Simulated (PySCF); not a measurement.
Gas-phase reaction: 4 Al(CH3)3 = 4 AlH3 + 3 C4H8 (cis-2-butene)

Computed with PySCF and rigid-rotor harmonic-oscillator thermochemistry at 1 bar. S°(298 K) at PBE0/def2-TZVP differs from the NASA 1993 table for C4H8 (cis-2-butene) (-6 J/mol/K); whether the harmonic model or the table's entry is off was not settled. † marks an energy on the PBE0/def2-TZVP geometry and frequencies; other levels use their own. CCSD(T) freezes the core. 6-31G* has spherical d functions here. All species are closed-shell singlets. Methyl groups turn as free rotors in Al(CH3)3. AlH3: computed as isolated molecules; such fragments, hydroxides, amides, oligomers or adducts are transient or little studied in the gas. CCSD(T) isn't extrapolated to the basis-set limit. The harmonic model lacks anharmonicity and excited electronic states, which grow with temperature; levels with a mode under 35 cm⁻¹ are left out. Internal rotation in C4H8 (cis-2-butene) is treated as a harmonic vibration of one conformer, which makes the entropy rough.

ΔH° and ΔS° at 298 K: BLYP/def2-TZVP† 654 kJ, 325 J/K; CCSD(T)/def2-SVP† 601 kJ, 325 J/K; HF/6-31G* 546 kJ, 333 J/K; M06-2X/def2-TZVP† 815 kJ, 325 J/K.

Task: With the heat capacities included, give log10 K (1 bar) at 600, 1000, 1200, 1800, 2500 K from BLYP/def2-TZVP†, CCSD(T)/def2-SVP†, HF/6-31G*, M06-2X/def2-TZVP†.

Result: 
```csv
T (K),BLYP/def2-TZVP†,CCSD(T)/def2-SVP†,HF/6-31G*,M06-2X/def2-TZVP†
600,-40.2,-35.6,-30.3,-54.2
1000,-17.5,-14.7,-11.4,-25.9
1200,-11.8,-9.4,-6.6,-18.8
1800,-2.1,-0.6,1.5,-6.8
2500,3.4,4.5,6.2,0.0
```
